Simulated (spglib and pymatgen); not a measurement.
Here is the system:

```
Na5Y4Si4O16F
1.0
   -5.84690     5.84690     2.72835
    5.84690    -5.84690     2.72835
    5.84690     5.84690    -2.72835
Na Y Si O F
5 4 4 16 1
Direct
  0.90110   0.59540   0.51550
  0.61440   0.09890   0.69430
  0.07990   0.38560   0.48450
  0.40460   0.92010   0.30570
  0.50000   0.50000   0.00000
  0.86040   0.15880   0.06660
  0.20620   0.13960   0.29840
  0.09220   0.79380   0.93340
  0.84120   0.90780   0.70160
  0.59260   0.73630   0.35070
  0.75810   0.40740   0.14370
  0.38560   0.24190   0.64930
  0.26370   0.61440   0.85630
  0.87070   0.37410   0.27780
  0.40710   0.12930   0.50340
  0.09630   0.59290   0.72220
  0.62590   0.90370   0.49660
  0.55110   0.79110   0.82700
  0.27590   0.44890   0.24000
  0.96410   0.72410   0.17300
  0.20890   0.03590   0.76000
  0.07910   0.31460   0.86170
  0.78260   0.92090   0.23550
  0.45290   0.21740   0.13830
  0.68540   0.54710   0.76450
  0.77010   0.33060   0.96810
  0.19800   0.22990   0.56050
  0.36250   0.80200   0.03190
  0.66940   0.63750   0.43950
  0.00000   0.00000   0.00000
```

Q: Reduce this cell to its standard setting and name the space group.

A: Tetragonal, point group -4, Pearson symbol tI60; the primitive cell holds 30 atoms. Sites, in one of the equivalent choices of origin:

Space group I-4 (No. 82); a = b = 11.694 Å, c = 5.457 Å, α = β = γ = 90.00°

```tsv
atom	site	symmetry	x	y	z
Na	8g	1	0.6049	0.0894	0.0095
Na	2b	-4..	0.0000	0.0000	0.5000
Y	8g	1	0.1825	0.1159	0.0237
Si	8g	1	0.1035	0.2472	0.4891
O	8g	1	0.3906	0.1128	0.0165
O	8g	1	0.0335	0.2065	0.2424
O	8g	1	0.0486	0.1869	0.7340
O	8g	1	0.2357	0.2038	0.4337
F	2a	-4..	0.0000	0.0000	0.0000
```

Structure: Materials Project mp-557696, relaxed with DFT. (spglib and pymatgen; tolerance 0.01 Å.)
